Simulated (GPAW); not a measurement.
# 1T-TiSTe monolayer in an electric field

Aim: the dipole that a field along the normal induces in 1T-TiSTe monolayer.

Program: GPAW 26.7.0. Level of theory: GPAW, PAW setups; layer in a repeated cell with vacuum, relaxation of atoms and in-plane cell, in the first sound run; inputs show where later runs differ. Results are calculated unless marked as measured.

## (1) Starting point

The cell holds 3 atoms: 1 Te, 1 Ti and 1 S. Its edges and angles: a = 3.580 Å, b = 3.580 Å, c = 17.372 Å, α = 90.0°, β = 90.0°, γ = 120.0°. Vacuum lies along c.

As a file:

```cif
data_structure
_symmetry_space_group_name_H-M 'P 1'
_symmetry_Int_Tables_number 1
_cell_length_a 3.5800
_cell_length_b 3.5800
_cell_length_c 17.3717
_cell_angle_alpha 90.000
_cell_angle_beta 90.000
_cell_angle_gamma 120.000
_cell_volume 192.81
loop_
_atom_site_label
_atom_site_type_symbol
_atom_site_fract_x
_atom_site_fract_y
_atom_site_fract_z
_atom_site_occupancy
Te1 Te 0.66667 0.33333 0.40295 1
Ti2 Ti 0.00000 0.00000 0.51507 1
S3 S 0.33333 0.66667 0.59705 1
```

## (2) Relaxing the atoms

The atoms are relaxed first, since the surface dipole, and with it the work function, follows the positions of the outer layers.

Input file run.py:

```python
import json
import numpy as np
from ase import Atoms
from ase.filters import FrechetCellFilter
from ase.optimize import BFGS
from gpaw import GPAW, PW

slab = Atoms(
    ['Te', 'Ti', 'S'],
    positions=[
        [1.79000, 1.03346, 7.00000],
        [0.00000, 0.00000, 8.94768],
        [-0.00000, 2.06691, 10.37175]],
    cell=[[3.58, 0.0, 0.0], [-1.79, 3.10037, 0.0], [0.0, 0.0, 17.3717]],
    pbc=[True, True, True])

slab.calc = GPAW(mode=PW(600), xc='PBE', kpts={'size': (9, 9, 1), 'gamma': True},
                 occupations={'name': 'fermi-dirac', 'width': 0.05}, nbands='160%',
                 convergence={'density': 1e-05}, maxiter=200,
                 symmetry={'tolerance': 1e-3}, txt='slab.txt')
result = {}
# The in-plane cell is free; stress needs a cell that repeats along all three vectors
path = []
opt = BFGS(FrechetCellFilter(slab, mask=[1, 1, 0, 0, 0, 1]), maxstep=0.2)
opt.attach(lambda: path.append((slab.get_potential_energy(), slab.positions.tolist(), slab.get_forces().tolist())))
result['relaxed'] = bool(opt.run(fmax=0.02, steps=45))
result['path'] = path
result['cell'] = slab.cell.tolist()
print('in-plane lattice', slab.cell.cellpar().round(4)[[0, 1, 5]])
energy = slab.get_potential_energy()
fermi = slab.calc.get_fermi_level()
v = slab.calc.get_electrostatic_potential().mean((0, 1)) - fermi
n = slab.calc.get_pseudo_density().mean((0, 1))
L = slab.cell[2, 2]
z = np.arange(len(v)) * L / len(v)
low, high = slab.positions[:, 2].min(), slab.positions[:, 2].max()
below, above = np.interp([low - 4.8, high + 4.8], z, v)
slopes = [np.interp(x, z, np.gradient(v, z)) for x in (low - 4.8, high + 4.8)]
eps = np.array([[slab.calc.get_eigenvalues(k, s) for k in range(len(slab.calc.get_ibz_k_points()))]
                for s in range(slab.calc.get_number_of_spins())]) - fermi
top, bottom = eps[eps < 0].max(), eps[eps > 0].min()
dipole = slab.get_dipole_moment()[2]
print(f'energy {energy:.4f} eV, Fermi level {fermi:.4f} eV, dipole {dipole:.5f} e A')
print(f'potential 4.8 A off the faces, from the Fermi level: lower {below:.4f} eV, upper {above:.4f} eV')
print(f'slope of the potential there: lower {slopes[0]:.5f}, upper {slopes[1]:.5f} eV/A')
print(f'nearest levels on the mesh: {top:.4f} and {bottom:.4f} eV')
print('magnetic moment', round(slab.get_magnetic_moment(), 3))
result.update(energy=energy, fermi=fermi, dipole=dipole, below=below, above=above, slopes=slopes, edges=[top, bottom],
              z=z.tolist(), v=v.tolist(), n=n.tolist(), positions=slab.positions.tolist(),
              forces=slab.get_forces(apply_constraint=False).tolist(), moments=slab.get_magnetic_moments().tolist())
json.dump(result, open('result.json', 'w'))
```

On the command line:

```console
$ OMP_NUM_THREADS=1 OPENBLAS_NUM_THREADS=1 python run.py
```

The program printed:

```text
Step          Energy          fmax
BFGS:    0      -16.892500        1.478811
BFGS:    1      -16.943954        1.200604
BFGS:    2      -17.026986        0.427369
BFGS:    3      -17.032137        0.324213
BFGS:    4      -17.037536        0.191356
BFGS:    5      -17.042060        0.160600
BFGS:    6      -17.044180        0.164986
BFGS:    7      -17.046954        0.149293
BFGS:    8      -17.050006        0.114693
BFGS:    9      -17.052110        0.055282
BFGS:   10      -17.052633        0.017897
in-plane lattice [  3.5885   3.5885 120.    ]
energy -17.0474 eV, Fermi level -0.8027 eV, dipole -0.03665 e A
potential 4.8 A off the faces, from the Fermi level: lower 4.8200 eV, upper 4.9783 eV
slope of the potential there: lower -0.03417, upper -0.03404 eV/A
nearest levels on the mesh: -0.1060 and 0.0390 eV
magnetic moment 0.0
```

Run time: 4 min. Hardware: 1 thread of Intel Xeon Platinum 8375C at 2.90GHz (Ice Lake), shared host; peak memory 0.33 GiB.

Numbers from this step:

```
dipole along the normal                    : -0.03665 e·Å
levels nearest the Fermi level on the mesh : -0.1060, 0.03897 eV from the Fermi level
```

Table of electrostatic potential energy of an electron (without an applied field's), less the Fermi level, planar mean by z:

z (Å), electrostatic potential energy of an electron (without an applied field's), less the Fermi level, planar mean (eV) and a bar from the least value:
```
      0.0        4.9 ##############################
      0.5        4.9 ##############################
      1.0        4.9 ##############################
      1.5        4.8 ##############################
      2.0        4.8 ##############################
      2.5        4.8 ##############################
      3.0        4.8 ##############################
      3.5        4.8 ##############################
      4.0        4.8 ##############################
      4.5        4.7 ##############################
      5.0        4.6 #############################
      5.5        4.0 #############################
      6.0        1.8 ##########################
      6.5       -6.0 ################
      7.0      -19.2 
      7.5      -12.3 #########
      8.0       -3.1 ####################
      8.5       -6.1 ################
      9.0      -13.2 #######
      9.5       -8.4 #############
     10.0      -12.8 ########
     10.5       -8.9 #############
     11.0        1.6 ##########################
     11.5        4.4 #############################
     12.0        4.9 ##############################
     12.5        5.0 ##############################
     13.0        5.0 ##############################
     13.5        5.0 ##############################
     14.0        5.0 ##############################
     14.5        5.0 ##############################
     15.0        5.0 ##############################
     15.5        5.0 ##############################
     16.0        4.9 ##############################
     16.5        4.9 ##############################
     17.0        4.9 ##############################
```

Pseudo valence density, planar mean against z:

z (Å), pseudo valence density, planar mean (e/Å³) and a bar:
```
        3       0.00 
        4       0.00 
        5       0.01 
        6       0.12 ###
        7       0.13 ####
        8       0.28 ########
        9       1.11 ##############################
       10       0.41 ###########
       11       0.17 #####
       12       0.01 
       13       0.00 
       14       0.00
```

The relaxation lowered the energy of the cell by 0.161 eV (energies extrapolated to zero smearing; the optimiser's log prints free energies). The largest force left on a free atom is 0.018 eV/Å.

## (3) The slab's potential

With the geometry fixed, the planar mean of the potential gives the vacuum level on each side.

This step: GPAW, PAW setups; slab in vacuum (GPAW 26.7.0).

The cell differs from the one that the last finished run ended in (c 17.372 → 17.118 Å).

Edit run.py of step 2 so:

```diff
@@ -3,4 +3,2 @@
 from ase import Atoms
-from ase.filters import FrechetCellFilter
-from ase.optimize import BFGS
 from gpaw import GPAW, PW
@@ -10,21 +8,14 @@
     positions=[
-        [1.79000, 1.03346, 7.00000],
-        [0.00000, 0.00000, 8.94768],
-        [-0.00000, 2.06691, 10.37175]],
-    cell=[[3.58, 0.0, 0.0], [-1.79, 3.10037, 0.0], [0.0, 0.0, 17.3717]],
-    pbc=[True, True, True])
+        [1.79427, 1.03593, 7.00000],
+        [-0.00000, -0.00000, 8.89797],
+        [-0.00000, 2.07184, 10.11790]],
+    cell=[[3.58854, 0.0, 0.0], [-1.79427, 3.10777, 0.0], [0.0, 0.0, 17.1179]],
+    pbc=[True, True, False])
 
-slab.calc = GPAW(mode=PW(600), xc='PBE', kpts={'size': (9, 9, 1), 'gamma': True},
+slab.calc = GPAW(mode=PW(400), xc='PBE', kpts={'size': (9, 9, 1), 'gamma': True},
                  occupations={'name': 'fermi-dirac', 'width': 0.05}, nbands='160%',
                  convergence={'density': 1e-05}, maxiter=200,
+                 poissonsolver={'dipolelayer': 'xy'},
                  symmetry={'tolerance': 1e-3}, txt='slab.txt')
 result = {}
-# The in-plane cell is free; stress needs a cell that repeats along all three vectors
-path = []
-opt = BFGS(FrechetCellFilter(slab, mask=[1, 1, 0, 0, 0, 1]), maxstep=0.2)
-opt.attach(lambda: path.append((slab.get_potential_energy(), slab.positions.tolist(), slab.get_forces().tolist())))
-result['relaxed'] = bool(opt.run(fmax=0.02, steps=45))
-result['path'] = path
-result['cell'] = slab.cell.tolist()
-print('in-plane lattice', slab.cell.cellpar().round(4)[[0, 1, 5]])
 energy = slab.get_potential_energy()
```

The program printed:

```text
energy -16.9677 eV, Fermi level -0.7434 eV, dipole -0.02544 e A
potential 4.8 A off the faces, from the Fermi level: lower 4.6994 eV, upper 5.1082 eV
slope of the potential there: lower -0.00021, upper -0.00002 eV/A
nearest levels on the mesh: -0.1074 and 0.0394 eV
magnetic moment 0.0
```

Wall time 17 s (1 thread); peak memory 0.19 GiB.

Numbers from this step:

| Item | Value |
| --- | --- |
| dipole along the normal | -0.02544 e·Å |
| levels nearest the Fermi level on the mesh | -0.1074, 0.03939 eV from the Fermi level |
| upper work function | 5.108 eV |
| lower work function | 4.699 eV |

Electrostatic potential energy of an electron (without an applied field's), less the Fermi level, planar mean against z:

```
z (Å)  electrostatic potential energy of an electron (without an applied field's), less the Fermi level, planar mean (eV)
  0.0                                                                                                                4.90
  0.5                                                                                                                4.70
  1.0                                                                                                                4.70
  1.5                                                                                                                4.70
  2.0                                                                                                                4.70
  2.5                                                                                                                4.70
  3.0                                                                                                                4.70
  3.5                                                                                                                4.70
  4.0                                                                                                                4.69
  4.5                                                                                                                4.64
  5.0                                                                                                                4.47
  5.5                                                                                                                3.74
  6.0                                                                                                               0.869
  6.5                                                                                                               -8.74
  7.0                                                                                                               -19.8
  7.5                                                                                                               -9.51
  8.0                                                                                                               -2.80
  8.5                                                                                                               -7.91
  9.0                                                                                                               -12.9
  9.5                                                                                                               -7.92
 10.0                                                                                                               -14.4
 10.5                                                                                                               -5.94
 11.0                                                                                                                2.53
 11.5                                                                                                                4.58
 12.0                                                                                                                5.00
 12.5                                                                                                                5.09
 13.0                                                                                                                5.10
 13.5                                                                                                                5.11
 14.0                                                                                                                5.11
 14.5                                                                                                                5.11
 15.0                                                                                                                5.11
 15.5                                                                                                                5.11
 16.0                                                                                                                5.11
 16.5                                                                                                                5.11
 17.0                                                                                                                4.97
```

The pseudo valence density, planar mean by z:

```
z (Å)  pseudo valence density, planar mean (e/Å³)
 0.00                                           0
 0.43                                           0
 0.86                                           0
 1.28                                      1.4e-6
 1.93                                           0
 2.35                                      4.7e-6
 2.78                                      1.8e-5
 3.21                                      6.3e-5
 3.64                                      2.2e-4
 4.07                                      7.2e-4
 4.49                                     0.00243
 4.92                                     0.00821
 5.56                                      0.0492
 5.99                                       0.144
 6.42                                       0.286
 6.85                                       0.142
 7.28                                       0.238
 7.70                                       0.320
 8.13                                       0.284
 8.77                                        1.04
 9.20                                       0.847
 9.63                                       0.478
10.06                                       0.353
10.48                                       0.337
10.91                                       0.165
11.34                                      0.0487
11.98                                     0.00628
12.41                                     0.00159
12.84                                      4.1e-4
13.27                                      1.1e-4
13.69                                      2.8e-5
14.12                                      7.6e-6
14.55                                      2.4e-6
14.98                                           0
15.62                                           0
16.05                                           0
16.48                                           0
16.90                                           0
```

The potential is flat to 2.1e-4 eV/Å where it is read, so the vacuum is wide enough.

## (4) Field on

A uniform field along the normal polarises the slab; the atoms stay fixed, so this is the electronic response alone.

Edit run.py of step 3 so:

```diff
@@ -4,2 +4,3 @@
 from gpaw import GPAW, PW
+from gpaw.external import ConstantElectricField
 
@@ -18,2 +19,3 @@
                  poissonsolver={'dipolelayer': 'xy'},
+                 external=ConstantElectricField(-0.2, [0, 0, 1]),
                  symmetry={'tolerance': 1e-3}, txt='slab.txt')
```

The program printed:

```text
energy -16.9792 eV, Fermi level -0.7249 eV, dipole -0.09150 e A
potential 4.8 A off the faces, from the Fermi level: lower 4.1311 eV, upper 5.6157 eV
slope of the potential there: lower -0.00013, upper -0.00000 eV/A
nearest levels on the mesh: -0.1003 and 0.0365 eV
magnetic moment 0.0
```

Wall time 47 s (1 thread); peak memory 0.25 GiB.

Numbers from this step:

| Item | Value |
| --- | --- |
| dipole along the normal | -0.09150 e·Å |
| levels nearest the Fermi level on the mesh | -0.1003, 0.03646 eV from the Fermi level |
| potential below the slab, the applied field's own ramp left out | 4.131 eV from the Fermi level |
| potential above the slab, the applied field's own ramp left out | 5.616 eV from the Fermi level |

Electrostatic potential energy of an electron (without an applied field's), less the Fermi level, planar mean against z:

z (Å), electrostatic potential energy of an electron (without an applied field's), less the Fermi level, planar mean (eV) and a bar from the least value:
```
      0.0        4.9 #############################
      0.5        4.1 ############################
      1.0        4.1 ############################
      1.5        4.1 ############################
      2.0        4.1 ############################
      2.5        4.1 ############################
      3.0        4.1 ############################
      3.5        4.1 ############################
      4.0        4.1 ############################
      4.5        4.1 ############################
      5.0        3.9 ############################
      5.5        3.2 ###########################
      6.0        0.4 ########################
      6.5       -9.1 #############
      7.0      -20.1 
      7.5       -9.7 ############
      8.0       -2.9 ####################
      8.5       -7.9 ##############
      9.0      -12.8 ########
      9.5       -7.7 ##############
     10.0      -14.1 #######
     10.5       -5.6 #################
     11.0        3.0 ###########################
     11.5        5.1 #############################
     12.0        5.5 ##############################
     12.5        5.6 ##############################
     13.0        5.6 ##############################
     13.5        5.6 ##############################
     14.0        5.6 ##############################
     14.5        5.6 ##############################
     15.0        5.6 ##############################
     15.5        5.6 ##############################
     16.0        5.6 ##############################
     16.5        5.6 ##############################
     17.0        5.1 #############################
```

The dipole is now -0.0915 e Å, against -0.025 in the run without a field.

[end of part 1 of 2]

[Logs are printed without paths, hosts, clocks, repeated set-up lines and the standing remarks that a program may print on its own settings, such as how far it seeks lower states.]

[Hosts, paths, dates, database ids (printed as entryN), source tags and the programs' standing remarks are cut or masked in the printed files.]
